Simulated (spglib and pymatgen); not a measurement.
Space group Pbcm (No. 57); a = 3.1260 Å, b = 5.8671 Å, c = 6.1043 Å, α = β = γ = 90.00°

```csv
atom,site,symmetry,x,y,z
Na,4c,2..,0.1561,0.7500,0.0000
H,4d,..m,0.4501,0.0217,0.2500
O,4d,..m,0.2936,0.4287,0.2500
```

**Question.** Decompose the zone-centre vibrations into irreducible representations and say which are IR or Raman active.

**Answer.** Point group mmm, 12 atoms in the primitive cell, 36 modes. Γ = 5Ag + 6B1g + 4B2g + 3B3g + 3Au + 4B1u + 6B2u + 5B3u. Acoustic: B1u + B2u + B3u. IR active: 3B1u + 5B2u + 4B3u. Raman active: 5Ag + 6B1g + 4B2g + 3B3g. Silent: 3Au. (Labels as in phonopy's character tables, standard setting.)

Structure: Materials Project mp-626778, relaxed with DFT. (spglib and pymatgen; tolerance 0.01 Å.)
